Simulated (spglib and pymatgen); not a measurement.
## ErInCu structure problem

Space group P-62m (No. 189); a = b = 7.3655 Å, c = 3.8908 Å, α = β = 90.00°, γ = 120.00°

```json
[
 {"atom": "Er", "site": "3g", "symmetry": "m2m", "x": "0.4103", "y": "0.4103", "z": "0.5000"},
 {"atom": "In", "site": "3f", "symmetry": "m2m", "x": "0.0000", "y": "0.2547", "z": "0.0000"},
 {"atom": "Cu", "site": "2c", "symmetry": "-6..", "x": "0.3333", "y": "0.6667", "z": "0.0000"},
 {"atom": "Cu", "site": "1b", "symmetry": "-62m", "x": "0.0000", "y": "0.0000", "z": "0.5000"}
]
```

Which reflections appear in the electron diffraction pattern down [101]?

one of each Friedel pair, out to 0.66 1/Å (kinematic intensities, thin crystal, no double diffraction; above 0.5 % of the strongest):

| hkl | g (1/Å) | d (Å) | I (%) |
|---|---|---|---|
| 1 0 -1 | 0.301 | 3.322 | 2.5 |
| 1 -1 -1 | 0.301 | 3.322 | 2.5 |
| 020 | 0.314 | 3.189 | 8.6 |
| 1 1 -1 | 0.374 | 2.675 | 100 |
| 1 -2 -1 | 0.374 | 2.675 | 100 |
| 030 | 0.470 | 2.126 | 69 |
| 1 2 -1 | 0.488 | 2.049 | 11 |
| 1 -3 -1 | 0.488 | 2.049 | 11 |
| 2 -1 -2 | 0.581 | 1.720 | 1.4 |
| 2 0 -2 | 0.602 | 1.661 | 3.3 |
| 2 -2 -2 | 0.602 | 1.661 | 3.3 |
| 1 3 -1 | 0.621 | 1.610 | 19 |
| 1 -4 -1 | 0.621 | 1.610 | 19 |
| 040 | 0.627 | 1.595 | 15 |
| 2 1 -2 | 0.661 | 1.514 | 28 |
| 2 -3 -2 | 0.661 | 1.514 | 28 |

The structure is the DFT-relaxed one (GGA, GGA+U or r2SCAN) of Materials Project entry mp-3950. (spglib and pymatgen; tolerance 0.01 Å.)
